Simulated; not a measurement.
# KScS2: optical spectrum from first principles, part 2 of 2

What colour and refractive index does KScS2 have at this level of theory?

DFT, PBE, plane-wave PAW, default files, scalar-relativistic, independent-particle optical response without local fields.

So far. Step 2 (Ground state and bands): There is a gap, 1.74 eV on the path, so no carriers' term is needed. The cell is left with a pressure of 1.2 GPa and forces up to 0.03 eV/Å, as it stands unrelaxed at this level.

## (3) Spectrum

The spectrum is a sum over vertical transitions between filled and empty bands at the fixed density, so many empty bands are needed.

This step: DFT, PBE, plane-wave PAW, default files, scalar-relativistic, independent-particle optical response without local fields.

Input file input.yaml:

```yaml
crystal:
  lattice:
    - [1.9053, 1.1000254679, 7.2396666667]
    - [-1.9053, 1.1000254679, 7.2396666667]
    - [0.0, -2.2000509358, 7.2396666667]
  atoms:
    - { symbol: Sc, position: [0.5, 0.5, 0.5] }
    - { symbol: K, position: [0.0, 0.0, 0.0] }
    - { symbol: S, position: [0.76887, 0.76887, 0.76887] }
    - { symbol: S, position: [0.23113, 0.23113, 0.23113] }
kpoints:
  mp_grid: { grid: [7, 7, 7] }
scf:
  occupations: { method: fixed }
hamiltonian:
  xc: pbe
  pseudopotentials: { kind: paw }
output:
  optics:
    e_range: [0, 20]
    de: 0.05
    sigma: 0.1
    nscf_kmesh: { grid: [8, 8, 8] }
    bands: { spectra_wanted_up_to: 20 }
```

On the command line:

```console
$ dft run input.yaml --threads 4 --pin off --max-ram 8192MiB --backend cpu --events-out ev --progress --plain --runs-dir out
```

Numbers of over 12 decimals in the logs are rounded to 6 here.

The program printed:

```text
[...]
Crystal: 4 atoms, lattice volume = 91.041 Å³
Basis set: ecut = 420 eV, 1777 PW (Γ), FFT grids on a1−a3, a2−a3, a3
Bands: 20, of which v1, the nominal top of the filled ones, is band 16 counted from 1 (15 counted from 0)
Symmetry: 12 space group operations
[...]
k-points: 44 of 343
[...]
SCF iter   1: F=—  HF=-5484.800137 eV  |F-HF|=—  |Δ(HF+E_count)|=         —  Δρ=6.98e-4  dr2=5.76e-4  ethr=1.77e-3  ⟨swp⟩=4.3  Hψ=3883  notcnv=0  defer=47
[...]
SCF iter   8: F=-5484.799642 eV  HF=-5484.799642 eV  |F-HF|=5.46e-12  |Δ(HF+E_count)|=  7.73e-11  Δρ=6.13e-8  dr2=4.53e-12  ethr=1.00e-12  ⟨swp⟩=4.8  Hψ=3297  notcnv=0
SCF 1 converged in 8 iterations: F = -5484.799642 eV  dr2 = 4.53e-12
[...]
NSCF: frozen V_eff on 65 k-points
[...]
output.optics: what the bands over the 58 summed would add to eps1, eps2 and the energy-loss function is held between a lower and an upper bound (6 Lanczos steps). eps1, eps2 and their loss function (loss_summed_bands) are given on every row as the summed bands alone make them. Along an axis, on a row where the two bounds hold the loss function to about 1 % of the greater of itself and 0.5 % of |1/eps|, its cell (loss_completed) is given, with the completed eps1 and eps2 that it is formed of (a cell that is left empty reads nan in the table and null in the record). The two bounds hold it so along every axis on all 401 rows up to 20.000 eV. [rest of the remark cut]
SCF converged after 8 iterations
Free energy (F): -5484.799642 eV
[...]
Internal energy: -5484.799642 eV  (E = F + TS)
E sigma→0 (E₀):  -5484.799642 eV
Fermi energy:    6.162247 eV
[...]
--- Band table (eV; the first three rows and the last of 44) ---
  k-point 0: bands = [... 12 lower, 4.4065, 5.7341, 6.1622, 6.1622, 8.6290, 8.6290, 8.8578, 10.1385]
  k-point 1: bands = [... 12 lower, 4.4535, 5.2434, 5.7935, 5.8526, 8.5976, 8.9618, 9.1072, 10.1922]
  k-point 2: bands = [... 12 lower, 4.0768, 4.5505, 5.3557, 5.5008, 8.3779, 9.3922, 9.5563, 10.2069]
  k-point 43: bands = [... 12 lower, 4.4793, 5.3010, 5.3756, 5.8010, 8.5486, 8.9588, 9.3632, 10.0820]
```

The job ended after 54 s (4 threads of Arm Neoverse V1, shared host; peak memory 1.3 GiB; 3.5 min of CPU time).

Read-outs, printed or worked out from the files:

| Property | Result |
| --- | --- |
| electronic dielectric constant ε∞, mean over x, y and z (by symmetry where fewer were run) | 6.388 |
| absorption onset, first axis (α over 10⁴ cm⁻¹, or the direct gap if that lies higher) | 2.467 eV |
| main peak of Im epsilon, first axis | 2.926 eV |
| centre of weight of the strongest loss peak in the window | 15.38 eV |
| photocurrent from vertical transitions in a film 500 nm thick on a perfect mirror (two passes), AM1.5G, no front reflection, all carriers collected | 6.606 mA/cm² |
| least direct gap on the mesh | 2.467 eV |
| bands summed | 58 |
| spectra valid up to | 26.30 eV |
| program's estimate of the k-sum error in Im epsilon | 0.08 % |
| electrons in the f-sum | 23.98 |

The Im ε has structure finer than the step of the table below, so its rows give means over 0.5 eV, whole bins alone (the curve runs from 0 to 20 eV). Peaks (eV: height): E ∥ x or y 2.95: 12.7, 4.60: 10.1, 7.60: 5.03; E ∥ z 3.25: 4.33, 4.80: 10.1, 6.95: 5.78, 7.60: 7.50.

Im ε against photon energy; means over each step:

| photon energy (eV) | E ∥ x or y | E ∥ z |
| --- | --- | --- |
| 2.0 | 5.3e-5 | 0 |
| 2.5 | 2.53 | 0.403 |
| 3.0 | 11.2 | 3.77 |
| 3.5 | 4.57 | 3.76 |
| 4.0 | 3.57 | 3.26 |
| 4.5 | 8.45 | 6.04 |
| 5.0 | 7.48 | 8.02 |
| 5.5 | 6.82 | 5.93 |
| 6.0 | 5.70 | 4.48 |
| 6.5 | 3.35 | 4.70 |
| 7.0 | 2.75 | 5.19 |
| 7.5 | 4.29 | 6.14 |
| 8.0 | 3.76 | 5.39 |
| 8.5 | 2.75 | 3.66 |
| 9.0 | 3.21 | 3.43 |
| 9.5 | 3.19 | 3.07 |
| 10.0 | 3.02 | 2.96 |
| 10.5 | 2.15 | 2.27 |
| 11.0 | 2.24 | 2.25 |
| 11.5 | 2.17 | 2.32 |
| 12.0 | 2.02 | 2.03 |
| 12.5 | 1.94 | 1.91 |
| 13.0 | 1.60 | 1.66 |
| 13.5 | 1.24 | 1.23 |
| 14.0 | 0.955 | 0.709 |
| 14.5 | 0.816 | 0.628 |
| 15.0 | 0.662 | 0.702 |
| 15.5 | 0.640 | 0.613 |
| 16.0 | 0.508 | 0.458 |
| 16.5 | 0.505 | 0.443 |
| 17.0 | 0.567 | 0.547 |
| 17.5 | 0.609 | 0.367 |
| 18.0 | 0.914 | 0.404 |
| 18.5 | 0.938 | 0.408 |
| 19.0 | 0.969 | 0.415 |
| 19.5 | 0.540 | 0.556 |

The Re ε by photon energy:

| photon energy (eV) | E ∥ x or y | E ∥ z |
| --- | --- | --- |
| 0.0 | 6.74 | 5.68 |
| 0.5 | 6.83 | 5.72 |
| 1.0 | 7.10 | 5.87 |
| 1.5 | 7.66 | 6.17 |
| 2.0 | 8.89 | 6.72 |
| 2.5 | 13.9 | 8.24 |
| 3.0 | 6.71 | 7.97 |
| 3.5 | 2.78 | 6.2 |
| 4.0 | 6.40 | 6.17 |
| 4.5 | 7.24 | 9.66 |
| 5.0 | 1.33 | 2.44 |
| 5.5 | 1.32 | 2.95 |
| 6.0 | 0.636 | 1.98 |
| 6.5 | -0.668 | 3.12 |
| 7.0 | 1.13 | 1.66 |
| 7.5 | 2.00 | 3.11 |
| 8.0 | -0.00800 | -0.846 |
| 8.5 | 0.393 | -0.681 |
| 9.0 | 1.06 | -0.324 |
| 9.5 | 0.00497 | -0.344 |
| 10.0 | -0.409 | -0.539 |
| 10.5 | -0.259 | -0.291 |
| 11.0 | 0.0676 | -0.00448 |
| 11.5 | -0.228 | -0.315 |
| 12.0 | -0.0571 | -0.147 |
| 12.5 | -0.498 | -1.07 |
| 13.0 | -0.429 | -0.244 |
| 13.5 | -0.424 | -0.928 |
| 14.0 | -0.313 | -0.448 |
| 14.5 | -0.188 | -0.113 |
| 15.0 | 0.0548 | 0.122 |
| 15.5 | 0.165 | -0.0143 |
| 16.0 | 0.271 | 0.195 |
| 16.5 | 0.540 | 0.346 |
| 17.0 | 0.548 | 0.437 |
| 17.5 | 0.707 | 0.476 |
| 18.0 | 0.972 | 0.644 |
| 18.5 | 0.477 | 0.699 |
| 19.0 | 0.461 | 0.905 |
| 19.5 | 0.305 | 1.13 |
| 20.0 | 0.897 | 1.16 |

The loss function −Im 1/ε at q → 0 has structure finer than the step of the table below, so its rows give means over 1 eV, whole bins alone (the curve runs from 0 to 20 eV). Peaks (eV: height): E ∥ x or y 6.6: 0.376, 15.9: 1.64, 19.5: 1.47; E ∥ z 14.5: 1.64, 15.9: 2.03, 17.2: 1.44.

Table of loss function −Im 1/ε at q → 0 by energy loss; means over each step:

| energy loss (eV) | E ∥ x or y | E ∥ z |
| --- | --- | --- |
| 1 | 0 | 0 |
| 2 | 5.2e-4 | 3.0e-5 |
| 3 | 0.0767 | 0.0429 |
| 4 | 0.0830 | 0.0580 |
| 5 | 0.118 | 0.107 |
| 6 | 0.183 | 0.169 |
| 7 | 0.292 | 0.159 |
| 8 | 0.271 | 0.186 |
| 9 | 0.308 | 0.296 |
| 10 | 0.354 | 0.352 |
| 11 | 0.454 | 0.437 |
| 12 | 0.484 | 0.450 |
| 13 | 0.592 | 0.538 |
| 14 | 0.936 | 1.01 |
| 15 | 1.44 | 1.47 |
| 16 | 1.40 | 1.75 |
| 17 | 0.814 | 1.21 |
| 18 | 0.630 | 0.726 |
| 19 | 0.961 | 0.442 |

Values under 1 per cm are given as 1. Table of absorption coefficient by photon energy:

| photon energy (eV) | E ∥ x or y (1/cm) | E ∥ z (1/cm) |
| --- | --- | --- |
| 0.00 | 1 | 1 |
| 1.00 | 1 | 1 |
| 2.00 | 1 | 1 |
| 3.00 | 5.9e5 | 2.0e5 |
| 4.00 | 2.5e5 | 2.6e5 |
| 5.00 | 8.9e5 | 8.6e5 |
| 6.00 | 9.3e5 | 6.8e5 |
| 7.00 | 6.5e5 | 1.0e6 |
| 8.00 | 1.1e6 | 1.4e6 |
| 9.00 | 1.0e6 | 1.3e6 |
| 10.00 | 1.3e6 | 1.4e6 |
| 11.00 | 1.2e6 | 1.2e6 |
| 12.00 | 1.2e6 | 1.2e6 |
| 13.00 | 1.4e6 | 1.3e6 |
| 14.00 | 1.1e6 | 1.1e6 |
| 15.00 | 8.2e5 | 8.1e5 |
| 16.00 | 6.1e5 | 6.1e5 |
| 17.00 | 5.7e5 | 6.9e5 |
| 18.00 | 8.2e5 | 4.3e5 |
| 19.00 | 1.1e6 | 4.0e5 |
| 20.00 | 7.5e5 | 9.2e5 |

Table of refractive index n and extinction k by photon energy:

| photon energy (eV) | n, E ∥ x or y | k, E ∥ x or y | n, E ∥ z | k, E ∥ z |
| --- | --- | --- | --- | --- |
| 0 | 2.60 | 0 | 2.38 | 0 |
| 1 | 2.66 | 0 | 2.42 | 0 |
| 2 | 2.98 | 0 | 2.59 | 0 |
| 3 | 3.23 | 1.93 | 2.90 | 0.666 |
| 4 | 2.60 | 0.612 | 2.57 | 0.649 |
| 5 | 2.11 | 1.76 | 2.30 | 1.69 |
| 6 | 1.73 | 1.54 | 1.80 | 1.12 |
| 7 | 1.41 | 0.919 | 1.94 | 1.45 |
| 8 | 1.38 | 1.38 | 1.48 | 1.74 |
| 9 | 1.50 | 1.10 | 1.26 | 1.39 |
| 10 | 1.17 | 1.33 | 1.15 | 1.36 |
| 11 | 1.08 | 1.05 | 1.04 | 1.04 |
| 12 | 0.987 | 1.02 | 0.950 | 1.02 |
| 13 | 0.797 | 1.03 | 0.848 | 0.981 |
| 14 | 0.562 | 0.793 | 0.426 | 0.793 |
| 15 | 0.586 | 0.537 | 0.640 | 0.536 |
| 16 | 0.644 | 0.379 | 0.581 | 0.377 |
| 17 | 0.811 | 0.331 | 0.773 | 0.401 |
| 18 | 1.08 | 0.450 | 0.835 | 0.233 |
| 19 | 0.895 | 0.583 | 0.974 | 0.210 |
| 20 | 1.02 | 0.368 | 1.17 | 0.454 |

From ε follow the optical constants at some laser and lamp lines:

| wavelength (nm) | n xy | k xy | R (%) xy | 1/α xy | n z | k z | R (%) z | 1/α z |
| --- | --- | --- | --- | --- | --- | --- | --- | --- |
| 1550 | 2.64 | 0.000 | 20.3 | over 1 mm | 2.41 | 0.000 | 17.1 | over 1 mm |
| 633 | 2.96 | 0.000 | 24.5 | over 1 mm | 2.58 | 0.000 | 19.5 | over 1 mm |
| 450 | 4.00 | 1.078 | 38.8 | 33 nm | 3.16 | 0.368 | 27.5 | 97 nm |
| 405 | 3.00 | 1.985 | 39.8 | 16 nm | 2.88 | 0.675 | 25.7 | 48 nm |
| 365 | 1.94 | 1.323 | 25.3 | 22 nm | 2.62 | 0.751 | 23.3 | 39 nm |
| 248 | 2.11 | 1.764 | 34.0 | 11 nm | 2.30 | 1.690 | 33.1 | 12 nm |
| 193 | 1.09 | 1.547 | 35.4 | 9.9 nm | 2.04 | 1.084 | 21.7 | 14 nm |

Rows near the edge hang on the gap, which this functional as a rule makes too small, and phonon-assisted absorption is left out.

Through 1 µm of it, D65 light comes out yellow (x = 0.462, y = 0.508; 52 % transmitted). A larger true gap would move the edge to shorter wavelengths and change the colour.

At 1064 nm the birefringence n(z) − n(x) is -0.252: the crystal is uniaxial negative at this level.

The f-sum over the summed bands holds 24.0 of the cell's 32 electrons outside the frozen cores, 16 of which lie in bands more than 12 eV below the Fermi level, whose transitions come at higher energies. Up to 20 eV the strength has a mean oscillator energy of 6.5 eV, well above the main peak, so higher transitions carry much of it.

## (4) Static response with local fields

A static field by perturbation theory: the induced potential is included, and the Born charges come with it.

This step: DFT, PBE, plane-wave PAW, default files, scalar-relativistic, static field response by perturbation theory with local fields.

input.yaml, as its differences from that of step 3:

```diff
@@ -17,8 +17,2 @@
   pseudopotentials: { kind: paw }
-output:
-  optics:
-    e_range: [0, 20]
-    de: 0.05
-    sigma: 0.1
-    nscf_kmesh: { grid: [8, 8, 8] }
-    bands: { spectra_wanted_up_to: 20 }
+dielectric: {}
```

The program printed:

```text
[...]
Crystal: 4 atoms, lattice volume = 91.041 Å³
Basis set: ecut = 420 eV, 1777 PW (Γ), exchange–correlation on 108×108×108 points (8 copies of the dense FFT grid, shifted against one another)
Bands: 20, of which v1, the nominal top of the filled ones, is band 16 counted from 1 (15 counted from 0)
Symmetry: 12 space group operations
k-points: 100 of 343 (irreducible under 2 space group operations, time reversal used)
[...]
SCF iter   1: F=—  HF=-5484.800108 eV  |F-HF|=—  |Δ(HF+E_count)|=         —  Δρ=6.99e-4  dr2=5.77e-4  ethr=1.77e-3  ⟨swp⟩=4.2  Hψ=8842  notcnv=0  defer=96
[...]
SCF iter   8: F=-5484.799605 eV  HF=-5484.799605 eV  |F-HF|=3.64e-12  |Δ(HF+E_count)|=  8.19e-11  Δρ=6.20e-8  dr2=4.80e-12  ethr=1.00e-12  ⟨swp⟩=3.8  Hψ=6527  notcnv=0
SCF 1 converged in 8 iterations: F = -5484.799605 eV  dr2 = 4.80e-12
[...]
DFPT response loops at Γ: preconditioner auto → Resta (q_TF=auto, 2.292 Å⁻¹)  ε∞=5.8 (no band partly filled); β = 1.00, the filter's whole step (`scf.mixing.beta` (0.50) is not read by the response loops at its default; to damp them type it under 1.00, their step now; it binds the ground state too); Broyden in place of MSR1
── the response to a field inside a basis, on 10×10×10 k-points: an SCF that follows is theirs, and a resumed run solves both again ──
Bands: 17, of which v1, the nominal top of the filled ones, is band 16 counted from 1 (15 counted from 0)
k-points: 110 of 1000
[...]
Eigensolver: Dense (110 Hₖ)
SCF iter   1: F=—  HF=-5484.794863 eV  |F-HF|=—  |Δ(HF+E_count)|=         —  Δρ=9.19e-5  dr2=2.76e-6  ethr=1.00e-1
[...]
SCF iter   3: F=-5484.794866 eV  HF=-5484.794866 eV  |F-HF|=1.75e-8  |Δ(HF+E_count)|=   9.00e-7  Δρ=1.27e-5  dr2=9.05e-8  ethr=1.60e-9
SCF 1 converged in 3 iterations: F = -5484.794866 eV  dr2 = 9.05e-8
[...]
SCF converged after 8 iterations
Free energy (F): -5484.799605 eV
[...]
Internal energy: -5484.799605 eV  (E = F + TS)
E sigma→0 (E₀):  -5484.799605 eV
Fermi energy:    6.162248 eV
[...]
--- Band table (eV; the first three rows and the last of 100) ---
  k-point 0: bands = [... 12 lower, 4.4065, 5.7341, 6.1622, 6.1622, 8.6289, 8.6289, 8.8577, 10.1384]
  k-point 1: bands = [... 12 lower, 4.4535, 5.2434, 5.7935, 5.8526, 8.5976, 8.9618, 9.1072, 10.1922]
  k-point 2: bands = [... 12 lower, 4.0768, 4.5505, 5.3557, 5.5008, 8.3779, 9.3922, 9.5563, 10.2069]
  k-point 99: bands = [... 12 lower, 4.4793, 5.3010, 5.3756, 5.8010, 8.5486, 8.9588, 9.3632, 10.0820]
--- Dielectric response (ions clamped): 3 representative field directions + reference, inside a basis on a mesh of 1000 k-points (Σ response iterations 15) ---
  ε∞ (high-frequency dielectric tensor):
        6.286467     0.000000     0.000000
        0.000000     6.286467    -0.000000
        0.000000    -0.000000     4.343701
  Born effective charges Z* (e; rows j = field, columns β = displacement):
    site 0:
         4.46115    0.00000    0.00000
         0.00000    4.46115   -0.00000
         0.00000   -0.00000    1.54446
    site 1:
         0.99771    0.00000    0.00000
         0.00000    0.99771   -0.00000
         0.00000   -0.00000    1.87010
    site 2:
        -2.72943    0.00000   -0.00000
         0.00000   -2.72943    0.00000
        -0.00000    0.00000   -1.70728
    site 3:
        -2.72943    0.00000    0.00000
         0.00000   -2.72943    0.00000
         0.00000    0.00000   -1.70728
  Z* charge neutrality: 1.702e-3 e pre-enforcement
  solved inside a basis spanned on kpoints, on 10×10×10 k-points, its susceptibility summed on 12×12×12: ε∞ is read to err by 2.3e-2, Z* by 2.6e-2 e (field_mesh: kpoints solves on kpoints); Z* is corrected for what the basis lacks
```

It took 61 s on 4 threads; peak memory 1.2 GiB.

Read-outs, printed or worked out from the files:

| Property | Result |
| --- | --- |
| electronic dielectric constant ε∞, mean over x, y and z (by symmetry where fewer were run) | 5.639 |

ε∞ with local fields:

```
6.29 0.00 0.00
0.00 6.29 0.00
0.00 0.00 4.34
```

Diagonal elements. Born, by row:

| atom | Z*xx (e) | Z*yy (e) | Z*zz (e) |
| --- | --- | --- | --- |
| Sc1 | 4.461 | 4.461 | 1.544 |
| K2 | 0.998 | 0.998 | 1.87 |
| S3 | -2.729 | -2.729 | -1.707 |
| S4 | -2.729 | -2.729 | -1.707 |

Mean Born charges are Sc +3.49, K +1.29 and S -2.39, against formal valences of +3, +1 and -2. They are far from isotropic: Sc has +4.46, +4.46 and +1.54 along x, y and z.

## (5) Outcome

* gap on the path: 1.74 eV
* least direct gap on the path: 2.47 eV
* electronic dielectric constant ε∞, mean over x, y and z (by symmetry where fewer were run) (independent particles): 6.39
* absorption onset, first axis (α over 10⁴ cm⁻¹, or the direct gap if that lies higher): 2.47 eV
* main peak of Im epsilon, first axis: 2.93 eV
* centre of weight of the strongest loss peak in the window, first axis: 15.4 eV
* photocurrent from vertical transitions in a film 500 nm thick on a perfect mirror (two passes), AM1.5G, no front reflection, all carriers collected: 6.61 mA/cm²
* electronic dielectric constant ε∞, mean over x, y and z (by symmetry where fewer were run) (static response with local fields): 5.64

At this level (PBE, independent particles) KScS2 has a mean ε∞ = 6.39 (5.64 with local fields) and n = 2.64 at 1550 nm (E ∥ x); absorption sets in near 2.5 eV, and Im ε peaks at 2.9 eV (E ∥ x). The gap is indirect (1.74 eV), so absorption without phonons can begin only at the direct gap of 2.47 eV. Lines 0.1 eV wide carry a tail of absorption under the direct gap, past the threshold already at 2.41 eV. Absorption passes 10⁴ cm⁻¹ from the direct gap on, 2.47 eV, inside the visible range. The strongest loss structure up to 20 eV has its centre of weight at 15.4 eV; a free-electron gas of the 24.0 electrons in the f-sum would put its plasmon at 19.1 eV. The f-sum over the summed bands holds 24.0 of the cell's 32 electrons outside the frozen cores, 16 of which lie in bands more than 12 eV below the Fermi level, whose transitions come at higher energies. Up to 20 eV the strength has a mean oscillator energy of 6.5 eV, well above the main peak, so higher transitions carry much of it. Through 1 µm of it, D65 light comes out yellow (x = 0.462, y = 0.508; 52 % transmitted). A larger true gap would move the edge to shorter wavelengths and change the colour. At 1064 nm the birefringence n(z) − n(x) is -0.252: the crystal is uniaxial negative at this level. In the base spectrum excitons and phonon-assisted transitions are missing, and so are local fields; PBE gaps are as a rule too small, which pulls the onset down and ε∞ up. In the base run ε includes the program's bounded estimate of what the bands above those summed add. Besides steps told in other documents, this task had 1 step that ran out of time; those not told in a step above aren't shown.

[Logs are printed without paths, hosts, clocks, repeated set-up lines and the standing remarks that a program may print on its own settings, such as how far it seeks lower states.]

[Hosts, paths, dates, database ids (printed as entryN), source tags and the programs' standing remarks are cut or masked in the printed files.]
